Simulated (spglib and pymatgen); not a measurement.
The cell below is in an arbitrary setting: basis, origin, orientation and order of atoms are not standard.

```yaml
crystal:
  lattice:
    - [-9.18274, 0.00000, 0.00000]
    - [4.59137, -7.95249, 0.00000]
    - [4.59137, 7.95249, 6.40021]
  atoms:
    - { symbol: Bi, position: [0.07445, 0.25555, 0.90802] }
    - { symbol: Bi, position: [0.57445, 0.36763, 0.40802] }
    - { symbol: Bi, position: [0.29861, 0.86763, 0.90802] }
    - { symbol: Bi, position: [0.18653, 0.75555, 0.40802] }
    - { symbol: Bi, position: [0.68653, 0.47971, 0.90802] }
    - { symbol: Bi, position: [0.79861, 0.97971, 0.40802] }
    - { symbol: Tb, position: [0.93210, 0.86763, 0.90802] }
    - { symbol: Tb, position: [0.10319, 0.95096, 0.65802] }
    - { symbol: Tb, position: [0.76986, 0.28429, 0.65802] }
    - { symbol: Tb, position: [0.26986, 0.78429, 0.15802] }
    - { symbol: Tb, position: [0.43210, 0.61320, 0.40802] }
    - { symbol: Tb, position: [0.68653, 0.11320, 0.90802] }
    - { symbol: Tb, position: [0.94096, 0.36763, 0.40802] }
    - { symbol: Tb, position: [0.44096, 0.62206, 0.90802] }
    - { symbol: Tb, position: [0.18653, 0.12206, 0.40802] }
    - { symbol: Tb, position: [0.60319, 0.45096, 0.15802] }
```

Task: Find the space group, the conventional cell and the occupied Wyckoff positions.

Result: Hexagonal, point group 6/mmm, Pearson symbol hP16; the primitive cell holds 16 atoms. Sites, in one of the equivalent choices of origin:

Space group P6₃/mcm (No. 193); a = b = 9.183 Å, c = 6.400 Å, α = β = 90.00°, γ = 120.00°

```tsv
atom	site	symmetry	x	y	z
Tb	4d	3.2	0.3333	0.6667	0.0000
Tb	6g	m2m	0.2456	0.2456	0.2500
Bi	6g	m2m	0.6121	0.6121	0.2500
```

Coordinates from mp-1189848 of the Materials Project (computed, not measured). Worked out with spglib and pymatgen to 0.01 Å.
